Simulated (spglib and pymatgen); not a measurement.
## NdNiGe in Pnma

```cif
data_Ge4Nd4Ni4
_chemical_formula_sum 'Nd4 Ni4 Ge4'
_space_group_name_H-M_alt 'Pnma'
_space_group_IT_number 62
_space_group_name_Hall '-P 2ac 2n'
_cell_length_a 7.23832
_cell_length_b 4.32477
_cell_length_c 7.26669
_cell_angle_alpha 90.000
_cell_angle_beta 90.000
_cell_angle_gamma 90.000
loop_
_atom_site_label
_atom_site_type_symbol
_atom_site_symmetry_multiplicity
_atom_site_Wyckoff_symbol
_atom_site_fract_x
_atom_site_fract_y
_atom_site_fract_z
_atom_site_occupancy
Nd1 Nd 4 c 0.48632 0.25000 0.20189 1
Ni1 Ni 4 c 0.18504 0.25000 0.91911 1
Ge1 Ge 4 c 0.19143 0.75000 0.09000 1
```

### Question
What layers does a cut along (010) meet, and what is the surface unit cell?

### Answer
Surface mesh 7.238 Å × 7.267 Å, angle 90.0°, area 52.60 Å². The stacking repeats (up to a lateral shift) every 4.325 Å. Layers (atoms within 0.1 Å grouped), per mesh:

```tsv
layer	height (Å)	atoms	gap to next (Å)
1	0.00	Ge2 Nd2 Ni2	2.16
2	2.16	Ge2 Nd2 Ni2	2.16
```

The structure is the DFT-relaxed one (GGA, GGA+U or r2SCAN) of Materials Project entry mp-1210049. Worked out with spglib and pymatgen to 0.01 Å.
